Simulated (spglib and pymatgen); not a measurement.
ZrTi2Ni9: one structure

A powder of ZrTi2Ni9 is trigonal.

Simulated powder pattern, Cu Kα, λ = 1.54184 Å (kinematic, ideal powder, no thermal factors, no anomalous dispersion; the 18 strongest lines at most, above 1 %, up to 2θ = 90°):

| 2θ (°) | I/Imax (%) |
|---|---|
| 13.99 | 1.4 |
| 21.98 | 7.6 |
| 28.19 | 1.5 |
| 37.64 | 1.4 |
| 38.83 | 1.7 |
| 40.65 | 46 |
| 41.51 | 7.8 |
| 42.86 | 55 |
| 44.82 | 100 |
| 47.19 | 93 |
| 53.09 | 4.2 |
| 56.56 | 13 |
| 64.38 | 13 |
| 73.38 | 29 |
| 78.17 | 15 |
| 83.33 | 17 |
| 87.44 | 4.4 |
| 88.91 | 34 |

What lattice and cell parameters give these lines?

Centring R, a = b = 5.161 Å, c = 18.992 Å, α = β = 90.00°, γ = 120.00°. Lines: 13.99° (0003), 21.98° (0 1 -1 2), 28.19° (0006), 37.64° (1 1 -2 3), 38.83° (1 0 -1 7), 40.65° (0 2 -2 1), 41.51° (2 0 -2 2), 42.86° (0009), 44.82° (0 2 -2 4), 47.19° (2 0 -2 5), 53.09° (0 2 -2 7), 56.56° (2 0 -2 8), 64.38° (0 2 -2 10), 73.38° (2 2 -4 0), 78.17° (0 2 -2 13), 83.33° (2 0 -2 14), 87.44° (4 0 -4 1), 88.91° (2 2 -4 9). The structure behind the pattern has space group R-3m, hexagonal axes (No. 166); the lines alone need not fix it.

The structure is the DFT-relaxed one (GGA, GGA+U or r2SCAN) of Materials Project entry mp-1095547. (spglib and pymatgen; tolerance 0.01 Å.)
